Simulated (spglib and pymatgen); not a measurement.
This cell was written in a non-standard basis with a shifted origin.

```xyz
40
Lattice="0.0000 0.0000 4.2855 18.4453 4.4561 -4.2855 0.0000 4.4561 0.0000" Properties=species:S:1:pos:R:3 pbc="T T T"
B      1.2325     2.3070     3.1945
B     18.3088     4.5202    -1.2059
B      1.1705     0.7447     1.0517
B     15.7218     4.3564    -1.3133
B      6.4992     3.1514    -1.3133
B      9.0861     2.9876    -1.2059
B     10.4551     5.2007    -1.0910
B     14.3491     4.3564     0.8294
B     11.7622     4.5202     0.9368
B     10.3932     6.7631     1.0517
B      2.5395     2.9876     0.9368
B      5.1265     3.1514     0.8294
Bi    13.4151     6.6822    -1.4257
Bi     4.1924     5.2816     2.8597
Bi    16.6559     6.6822    -3.5685
Bi     7.4333     5.2816     0.7170
O     15.5151     4.8553    -2.6817
O      7.7317     2.6050    -0.7377
O      5.3333     2.6525    -0.5389
O      2.3147     4.3717     1.2583
O     11.6821     4.8106    -0.4800
O     15.7414     7.3592    -1.2832
O      6.5187     4.6046    -1.2832
O      0.8695     0.9552     3.8201
O      9.1662     2.6972     1.6628
O      2.4595     2.6972    -0.4800
O      1.5335     2.0965     1.6774
O      6.2924     2.6525     1.6038
O     10.0921     6.5525    -0.4653
O     18.3888     4.8106    -2.6227
O     10.7562     5.4113     1.6774
O      9.3110     4.3717    -0.8844
O      0.0884     3.1361     3.4010
O     16.9543     4.9028    -0.7377
O      3.8940     2.6050     1.4051
O     14.5559     4.8553    -0.5389
O      5.1069     4.6046     0.8595
O     14.3296     7.3592     0.8595
O     11.5373     3.1361     1.2583
O     13.1166     4.9028    -2.8804
```

Q: Find the space group, the conventional cell and the occupied Wyckoff positions.

A: Orthorhombic, point group mm2, Pearson symbol oP40; the primitive cell holds 40 atoms. Sites, in one of the equivalent choices of origin:

Space group Pca2₁ (No. 29); a = 18.445 Å, b = 4.456 Å, c = 4.285 Å, α = β = γ = 90.00°

| atom | site | symmetry | x | y | z |
|---|---|---|---|---|---|
| B | 4a | 1 | 0.4275 | 0.3280 | 0.3560 |
| B | 4a | 1 | 0.0017 | 0.1753 | 0.3828 |
| B | 4a | 1 | 0.2872 | 0.3648 | 0.3309 |
| Bi | 4a | 1 | 0.6622 | 0.1572 | 0.3047 |
| O | 4a | 1 | 0.0180 | 0.1280 | 0.0288 |
| O | 4a | 1 | 0.4397 | 0.6387 | 0.4310 |
| O | 4a | 1 | 0.3540 | 0.2422 | 0.4652 |
| O | 4a | 1 | 0.2883 | 0.6909 | 0.3379 |
| O | 4a | 1 | 0.4318 | 0.2629 | 0.0253 |
| O | 4a | 1 | 0.2760 | 0.2528 | 0.0116 |

Structure: Materials Project mp-554718, relaxed with DFT. Worked out with spglib and pymatgen to 0.01 Å.
